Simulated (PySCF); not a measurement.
C2Br2ClF, SMILES FC(Cl)=C(Br)Br.

Geometry optimised at PBE-D3(BJ)/def2-SVP. This is a generated structure with no PubChem entry under its InChIKey; it may be hypothetical.

Two levels are set side by side: PBE/def2-TZVP (PySCF) and CAM-B3LYP/def2-TZVP (PySCF). Same geometry, gas phase. Differences are taken from unrounded values.

| quantity | CAM-B3LYP | PBE | PBE minus CAM-B3LYP |
|---|---|---|---|
| orbital gap (eV) | 8.58 | 3.96 | -4.62 |
| highest occupied level (eV) | -8.55 | -6.08 | 2.47 |
| lowest empty level (eV) | 0.03 | -2.11 | -2.14 |
| dipole moment (D) | 0.54 | 0.43 | -0.11 |
| mean polarisability (bohr³) | 75.3 | 78.6 | 3.3 |

PBE's occupied levels lie high since its potential decays too fast outside the molecule; exact exchange lowers them and widens the gap. PBE's more diffuse valence density responds more strongly to a field. Differences between two approximate levels are no errors against the true value.

Rough cost on one machine, each run with all the roots and properties that it gave: CAM-B3LYP against PBE within a factor of 2.
